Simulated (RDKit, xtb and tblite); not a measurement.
Internal rotation in C₁₀H₁₂, SMILES c1(ccccc1)/C=C\CC. Scanned: dihedral C1–C2–C3–C4 and dihedral C3–C4–C5–C6; all other coordinates were relaxed at GFN2-xTB. Points at φ and −φ are mirror images. Heavy atoms are numbered in the order of the SMILES CC/C=C\c1ccccc1, hydrogens after them in the order of the atoms that carry them; the mirror image has the same energies with the sign of each dihedral reversed.

- GFN2-xTB (xtb and tblite)
- MMFF94 // GFN2-xTB (RDKit)
- UFF // GFN2-xTB (RDKit)

Energies in kcal/mol at chosen points (x: dihedral C1–C2–C3–C4 (°); y: dihedral C3–C4–C5–C6 (°)), relative to x = 180, y = -120:

```csv
method,"(-150, 90)","(-120, -120)","(-90, 60)","(120, 30)","(30, -90)","(180, 0)","(180, -30)"
GFN2-xTB,-0.1,-1.4,0.0,-1.1,1.7,-0.5,-0.2
MMFF94,-0.7,-1.6,0.8,0.4,2.2,2.8,2.1
UFF,2.3,1.2,3.8,3.7,8.6,4.8,3.7
```
